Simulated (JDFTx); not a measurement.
An input for a modified build of JDFTx (Y2C monolayer, linear PCM (GLSSA13), dimethyl sulfoxide, 1 M NaF; bohr, hartree) and the course of its log:

```
lattice \
  6.8413189673 -3.4206594931 0.0000000000 \
  0.0000000000 5.9247560277 0.0000000000 \
  0.0000000000 0.0000000000 35.3378785305
coords-type Lattice
ion C 0.6666666667 0.3333333333 0.0000000000 0
ion Y 0.0000000000 0.0000000000 -0.0703495024 0
ion Y 0.3333333333 0.6666666667 0.0703495024 0
ion-species pseudo/c_pbe_v1.2.upf
ion-species pseudo/y_pbe_v1.4.upf
elec-cutoff 20 100
elec-ex-corr gga-PBE
coulomb-interaction Slab 001
coulomb-truncation-embed 0 0 0
kpoint-folding 8 8 1
elec-smearing Fermi 0.01
elec-n-bands 22
electronic-scf nIterations 100 energyDiffThreshold 1e-08
fluid LinearPCM
pcm-variant GLSSA13
fluid-solvent DMSO
fluid-cation Na+ 1
fluid-anion F- 1
fluid-minimize nIterations 400 knormThreshold 1e-12
wavefunction read vac.wfns
elec-initial-eigenvals vac.eigenvals
dump-name f1.$VAR
dump End State Ecomponents EigStats BandEigs Forces ElecDensity IonicPositions Fillings Kpoints Dtot FluidDebug BoundCharge FluidDensity
```

```
[one cycle in 5 is shown, and the last three; fluid-solver lines are left out]
	FillingsUpdate:  mu: -0.075052188  nElectrons: 26.000000
SCF: Cycle:  0   F: -82.786023417991899   dF: -9.944e-03   |Residual|: 1.173e-02   |deigs|: 4.800e-03
	FillingsUpdate:  mu: -0.066876305  nElectrons: 26.000000
SCF: Cycle:  5   F: -82.793031140962299   dF: -1.275e-04   |Residual|: 9.543e-03   |deigs|: 9.441e-05
	FillingsUpdate:  mu: -0.067177337  nElectrons: 26.000000
SCF: Cycle: 10   F: -82.779177972143302   dF: +1.426e-04   |Residual|: 4.296e-02   |deigs|: 2.801e-04
	FillingsUpdate:  mu: -0.061206331  nElectrons: 26.000000
SCF: Cycle: 15   F: -82.793055839421854   dF: -9.011e-03   |Residual|: 1.358e-02   |deigs|: 1.069e-02
	FillingsUpdate:  mu: -0.040870362  nElectrons: 26.000000
SCF: Cycle: 20   F: -82.750557007470704   dF: +1.043e-02   |Residual|: 3.530e-02   |deigs|: 7.290e-03
	FillingsUpdate:  mu: -0.043084482  nElectrons: 26.000000
SCF: Cycle: 25   F: -82.778321723761110   dF: -1.149e-03   |Residual|: 2.121e-02   |deigs|: 1.256e-03
	FillingsUpdate:  mu: -0.043154245  nElectrons: 26.000000
SCF: Cycle: 30   F: -82.769938802868182   dF: +8.452e-03   |Residual|: 2.512e-02   |deigs|: 7.924e-03
	FillingsUpdate:  mu: -0.029424974  nElectrons: 26.000000
SCF: Cycle: 35   F: -82.755102584240035   dF: +3.054e-02   |Residual|: 3.491e-02   |deigs|: 1.708e-02
	FillingsUpdate:  mu: -0.043939530  nElectrons: 26.000000
SCF: Cycle: 40   F: -82.787707266516861   dF: -9.054e-03   |Residual|: 1.702e-02   |deigs|: 7.608e-03
	FillingsUpdate:  mu: -0.045122411  nElectrons: 26.000000
SCF: Cycle: 45   F: -82.790563079770820   dF: -6.462e-04   |Residual|: 1.789e-02   |deigs|: 1.651e-03
	FillingsUpdate:  mu: -0.034533288  nElectrons: 26.000000
SCF: Cycle: 50   F: -82.783009645635573   dF: +7.004e-03   |Residual|: 2.377e-02   |deigs|: 7.397e-03
	FillingsUpdate:  mu: -0.038320349  nElectrons: 26.000000
SCF: Cycle: 55   F: -82.778877923153559   dF: +6.506e-03   |Residual|: 2.280e-02   |deigs|: 4.482e-03
	FillingsUpdate:  mu: -0.044300765  nElectrons: 26.000000
SCF: Cycle: 60   F: -82.793012544701668   dF: +1.192e-03   |Residual|: 1.618e-02   |deigs|: 4.770e-03
	FillingsUpdate:  mu: -0.040778285  nElectrons: 26.000000
SCF: Cycle: 65   F: -82.769567335663311   dF: +2.560e-02   |Residual|: 3.256e-02   |deigs|: 1.097e-02
	FillingsUpdate:  mu: -0.047652173  nElectrons: 26.000000
SCF: Cycle: 70   F: -82.789306693802999   dF: -1.713e-02   |Residual|: 2.776e-02   |deigs|: 6.539e-03
	FillingsUpdate:  mu: -0.039219950  nElectrons: 26.000000
SCF: Cycle: 75   F: -82.784753001066903   dF: +2.090e-03   |Residual|: 2.221e-02   |deigs|: 1.850e-03
	FillingsUpdate:  mu: -0.040257678  nElectrons: 26.000000
SCF: Cycle: 80   F: -82.754563055463052   dF: +1.204e-02   |Residual|: 4.217e-02   |deigs|: 1.184e-02
	FillingsUpdate:  mu: -0.049186281  nElectrons: 26.000000
SCF: Cycle: 85   F: -82.799688045758259   dF: -1.027e-01   |Residual|: 2.405e-02   |deigs|: 2.779e-02
	FillingsUpdate:  mu: -0.034645863  nElectrons: 26.000000
SCF: Cycle: 90   F: -82.776334106844331   dF: -8.249e-02   |Residual|: 2.733e-02   |deigs|: 1.610e-02
	FillingsUpdate:  mu: -0.041815111  nElectrons: 26.000000
SCF: Cycle: 95   F: -82.791919155977126   dF: -1.083e-02   |Residual|: 1.687e-02   |deigs|: 6.366e-03
	FillingsUpdate:  mu: -0.026688478  nElectrons: 26.000000
SCF: Cycle: 97   F: -82.759019901387177   dF: +3.876e-02   |Residual|: 3.270e-02   |deigs|: 2.557e-02
	FillingsUpdate:  mu: -0.021433999  nElectrons: 26.000000
SCF: Cycle: 98   F: -82.739325810739203   dF: +1.969e-02   |Residual|: 3.887e-02   |deigs|: 6.185e-03
	FillingsUpdate:  mu: -0.033576300  nElectrons: 26.000000
SCF: Cycle: 99   F: -82.774589116332109   dF: -3.526e-02   |Residual|: 2.585e-02   |deigs|: 1.398e-02
SCF: None of the convergence criteria satisfied after 100 iterations.
IonicMinimize: Iter:   0  F: -82.774589116332109  |grad|_K:  0.000e+00
IonicMinimize: Converged (|grad|_K<1.000000e-04).
```

This run gave no converged result. The electronic loop ended without meeting its threshold, so the last energy, levels and forces aren't results.
